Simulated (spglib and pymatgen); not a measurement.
## GdOF: one structure

The cell below is in an arbitrary setting: basis, origin, orientation and order of atoms are not standard.

```xyz
6
Lattice="3.1572 4.5580 3.9291 2.9489 0.1035 -2.4897 -8.6946 -6.0911 -7.5580" Properties=species:S:1:pos:R:3 pbc="T T T"
F     -5.1246    -2.7750    -4.7586
F      0.7589    -0.7154    -3.6911
Gd     2.2079     0.2504    -1.9347
Gd     2.1209     2.3502     1.0430
O     -1.9789    -0.3825    -3.9266
O      0.7703     1.4500    -0.5941
```

**Question.** Determine the space group and list the independent atoms.

**Answer.** Trigonal, point group -3m, Pearson symbol hR6; the primitive cell holds 6 atoms. Sites, in one of the equivalent choices of origin:

Space group R-3m, hexagonal axes (No. 166); a = 3.8607 Å, b = 3.8607 Å, c = 19.2592 Å, α = 90.00°, β = 90.00°, γ = 120.00°

| atom | site | symmetry | x | y | z |
|---|---|---|---|---|---|
| Gd | 6c | 3m | 0.0000 | 0.0000 | 0.2415 |
| O | 6c | 3m | 0.0000 | 0.0000 | 0.1218 |
| F | 6c | 3m | 0.0000 | 0.0000 | 0.3700 |

Structure: Materials Project mp-753721, relaxed with DFT. Worked out with spglib and pymatgen to 0.01 Å.
